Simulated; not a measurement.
AlH2 (SMILES [AlH2]), charge 0, multiplicity 2, relaxed at each level with the program; harmonic frequencies from differences of analytic forces, average atomic masses, frozen cores. Open shells are unrestricted.

```json
[
 {"level": "HF/def2-TZVPP", "harmonic frequencies (cm⁻¹)": "823 1925 1942", "ZPE (eV)": "0.291", "cost over HF/def2-TZVPP (rough)": "×1"},
 {"level": "B3LYP/def2-TZVPP", "harmonic frequencies (cm⁻¹)": "772 1811 1855", "ZPE (eV)": "0.275", "cost over HF/def2-TZVPP (rough)": "×2"},
 {"level": "PBE0/def2-TZVPP", "harmonic frequencies (cm⁻¹)": "762 1821 1861", "ZPE (eV)": "0.276", "cost over HF/def2-TZVPP (rough)": "×2"},
 {"level": "wB97X-V/def2-TZVPP", "harmonic frequencies (cm⁻¹)": "778 1854 1885", "ZPE (eV)": "0.280", "cost over HF/def2-TZVPP (rough)": "×7"},
 {"level": "CCSD(T)/cc-pV(D+d)Z", "harmonic frequencies (cm⁻¹)": "770 1844 1881", "ZPE (eV)": "0.279", "cost over HF/def2-TZVPP (rough)": "×2"},
 {"level": "CCSD(T)/cc-pV(T+d)Z", "harmonic frequencies (cm⁻¹)": "770 1844 1878", "ZPE (eV)": "0.278", "cost over HF/def2-TZVPP (rough)": "×10"}
]
```

Measured: fundamentals as far as tabulated 1770, 760, 1807 cm⁻¹ [NIST CCCBDB]. Measured modes stand in the spectroscopists' order.
